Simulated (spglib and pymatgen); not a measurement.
# La6OsI10 in P-1

```cif
data_I10La6Os
_chemical_formula_sum 'La6 Os1 I10'
_space_group_name_H-M_alt 'P-1'
_space_group_IT_number 2
_space_group_name_Hall '-P 1'
_cell_length_a 8.10740
_cell_length_b 10.08947
_cell_length_c 10.26957
_cell_angle_alpha 108.468
_cell_angle_beta 97.373
_cell_angle_gamma 105.474
loop_
_atom_site_label
_atom_site_type_symbol
_atom_site_symmetry_multiplicity
_atom_site_Wyckoff_symbol
_atom_site_fract_x
_atom_site_fract_y
_atom_site_fract_z
_atom_site_occupancy
La1 La 2 i 0.47100 0.28560 0.58910 1
La2 La 2 i 0.15390 0.87290 0.33190 1
La3 La 2 i 0.62430 0.04450 0.25150 1
Os1 Os 1 f 0.50000 0.00000 0.50000 1
I1 I 2 i 0.59060 0.37220 0.32450 1
I2 I 2 i 0.28550 0.26200 0.85240 1
I3 I 2 i 0.14100 0.53790 0.22050 1
I4 I 2 i 0.04930 0.18740 0.41440 1
I5 I 2 i 0.23800 0.91360 0.04020 1
```

Do the factor-group analysis of the Γ-point phonons.

Point group -1, 17 atoms in the primitive cell, 51 modes. Γ = 24Ag + 27Au. Acoustic: 3Au. IR active: 24Au. Raman active: 24Ag. Silent: none. (Labels as in phonopy's character tables, standard setting.)

Coordinates from mp-31322 of the Materials Project (computed, not measured). By spglib and pymatgen, symprec 0.01 Å.
